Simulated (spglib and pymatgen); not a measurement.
Space group R-3m, hexagonal axes (No. 166); a = 3.604 Å, b = 3.604 Å, c = 23.968 Å, α = 90.00°, β = 90.00°, γ = 120.00°

```json
[
 {"atom": "Ga", "site": "6c", "symmetry": "3m", "x": "0.0000", "y": "0.0000", "z": "0.0508"},
 {"atom": "S", "site": "6c", "symmetry": "3m", "x": "0.0000", "y": "0.0000", "z": "0.2381"}
]
```

**Question.** List all atoms of the conventional cell.

**Answer.** 12 atoms, in fractional coordinates:

```json
[
 {"atom": "Ga", "x": "0.0000", "y": "0.0000", "z": "0.0508"},
 {"atom": "Ga", "x": "0.0000", "y": "0.0000", "z": "0.9492"},
 {"atom": "Ga", "x": "0.3333", "y": "0.6667", "z": "0.6159"},
 {"atom": "Ga", "x": "0.3333", "y": "0.6667", "z": "0.7175"},
 {"atom": "Ga", "x": "0.6667", "y": "0.3333", "z": "0.2825"},
 {"atom": "Ga", "x": "0.6667", "y": "0.3333", "z": "0.3841"},
 {"atom": "S", "x": "0.0000", "y": "0.0000", "z": "0.2381"},
 {"atom": "S", "x": "0.0000", "y": "0.0000", "z": "0.7619"},
 {"atom": "S", "x": "0.3333", "y": "0.6667", "z": "0.4286"},
 {"atom": "S", "x": "0.3333", "y": "0.6667", "z": "0.9048"},
 {"atom": "S", "x": "0.6667", "y": "0.3333", "z": "0.0952"},
 {"atom": "S", "x": "0.6667", "y": "0.3333", "z": "0.5714"}
]
```

Structure: Materials Project mp-9889, relaxed with DFT. Worked out with spglib and pymatgen to 0.01 Å.
